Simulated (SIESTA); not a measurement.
# Convergence study of the k-point mesh for the (111) slab of Cu (cut from a parent of space group no. 225; 4 atoms in the cell)

```yaml
crystal:
  lattice:
    - [2.56031, 0.00000, 0.00000]
    - [1.28016, 2.21730, 0.00000]
    - [0.00000, 0.00000, 20.27152]
  atoms:
    - { symbol: Cu, position: [0.00000, 0.00000, 0.34531] }
    - { symbol: Cu, position: [0.33333, 0.33333, 0.44844] }
    - { symbol: Cu, position: [0.66667, 0.66667, 0.55156] }
    - { symbol: Cu, position: [0.00000, 0.00000, 0.65469] }
```

Computed with GGA PBE, numerical atomic orbitals TZP, PseudoDojo PBE standard norm-conserving potentials (rewritten from UPF to PSML) (SIESTA).

Base settings: XC.functional = GGA; XC.authors = PBE; potentials = PseudoDojo PBE standard; PAO.BasisSize = TZP; PAO.EnergyShift = 0.01 Ry; MeshCutoff = 350 Ry; kgrid.MonkhorstPack = 7 7 1; OccupationFunction = MP; OccupationMPOrder = 0; ElectronicTemperature = 0.1 eV.

Only quantities that move along the ladder and can be compared are tabulated.

Core times come from one kind of shared machine, to one figure; runs under 30 s give none.

The starting cell has typed, rounded lattice constants, without a prior relaxation at this level. The slab is cut from that crystal, and its faces are unrelaxed. Its lattice was rescaled by up to half a per cent. Spin polarisation is off. Values carry the incompleteness of an atom-centred basis. Without a gap this mesh is coarse (it stands for a supercell whose shortest in-plane vector is 18 Å).

```csv
kgrid.MonkhorstPack,free energy less the last step's (meV/atom),largest difference of a force vector from the last step's (eV/Å),core time / last (rough)
3 3 1,-152.83,0.197,0.2
4 4 1,92.61,0.239,–
5 5 1,-35.48,0.150,–
6 6 1,41.67,0.234,0.2
7 7 1,-28.82,0.138,–
8 8 1,22.22,0.119,0.2
9 9 1,-16.20,0.028,0.2
11 11 1,-3.10,0.034,–
12 12 1,-1.21,0.036,0.1
15 15 1,2.04,0.078,0.3
17 17 1,1.00,0.032,0.2
20 20 1,-1.61,0.037,0.3
23 23 1,2.39,0.036,0.5
28 28 1,-0.08,0.025,0.5
32 32 1,-0.15,0.007,0.9
38 38 1,0.00,0.000,1
```

Coarsest kgrid.MonkhorstPack that holds the free energy within 5 meV/atom of the last step, with all finer ones: 11 11 1; the step before is off by 16 meV/atom.
